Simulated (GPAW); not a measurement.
Band structure of Ca3Lu (P1, 4 atoms in the cell).

```
CELL_PARAMETERS angstrom
      5.36177     0.00000     0.00000
      0.00000     5.36177     0.00000
      0.00000     0.00000     5.36177
ATOMIC_POSITIONS crystal
  Ca 0.49684 0.99898 0.00843
  Ca 0.99395 0.49996 0.99853
  Ca 0.00265 0.00248 0.49072
  Lu 0.50656 0.49857 0.50232
```

Method: LDA (Perdew-Wang 92), GPAW PAW datasets LDA (gpaw-data 1.0.1) (plane waves; GPAW).

Settings: mode = pw; ecut = 800 eV; xc = LDA; kpts = 3 3 3; mesh shift (steps) = 0 0 0; occupations.name = fermi-dirac; occupations.width = 0.136 eV; nbands = -8; convergence.density = 1e-05 e/electron; symmetry.symmorphic = false; symmetry.tolerance = 0.0005; maxiter = 120; bandpath_npoints = 40.

The starting cell comes from a database of computed structures (which also holds hypothetical and non-ambient phases and stackings), without a prior relaxation at this level. Its atoms were displaced at random from the sites of space group no. 221. Spin-orbit coupling is off.

Levels in eV from the Fermi level, bands 24 to 31:
| point | 24 | 25 | 26 | 27 | 28 | 29 | 30 | 31 |
|---|---|---|---|---|---|---|---|---|
| Γ | -4.58 | -0.86 | -0.86 | -0.78 | 0.17 | 0.17 | 0.17 | 1.12 |
| X | -3.38 | -2.72 | -0.25 | 0.18 | 0.34 | 0.35 | 0.67 | 0.71 |
| M | -2.41 | -1.63 | -1.52 | -1.52 | 0.53 | 0.53 | 0.78 | 0.95 |
| R | -2.03 | -1.25 | -1.25 | -1.25 | -0.09 | -0.09 | -0.09 | 0.01 |

Bands cross the Fermi level along this path, so the cell is metallic at this level.
